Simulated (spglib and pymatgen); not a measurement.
Film: Cs3GaF6, Fm-3m (No. 225), a = b = c = 9.4036 Å, α = β = γ = 90.00°.

Substrate: TiO2, P4₂/mnm (No. 136), a = b = 4.5998 Å, c = 2.9592 Å, α = β = γ = 90.00°; face (100).

How well do low-index faces of Cs3GaF6 match TiO2 (100)? Give a small common cell within about 3 % in length and 1 % in angle.

One answer among several that fit: lattice matching after Zur and McGill, cells up to 250 Å², about 3 % in length and 1 % in angle, strain as put on the film; geometry alone, chemistry at the interface ignored.

| film face | film meshes | substrate meshes | area (Å²) | side 1 (Å) | side 2 (Å) | angle (°) | strain 1 (%) | strain 2 (%) |
|---|---|---|---|---|---|---|---|---|
| (001) | 3 | 10 | 136.1 | 9.66 | 14.80 | 72.2 | +2.8 | -0.5 |
| (110) | none | – | – | – | – | – | – | – |
| (111) | none | – | – | – | – | – | – | – |
| (211) | none | – | – | – | – | – | – | – |

TiO2: Structure: Materials Project mp-2657, relaxed with DFT.

Structure: Materials Project mp-1113117, relaxed with DFT. (spglib and pymatgen; tolerance 0.01 Å.)
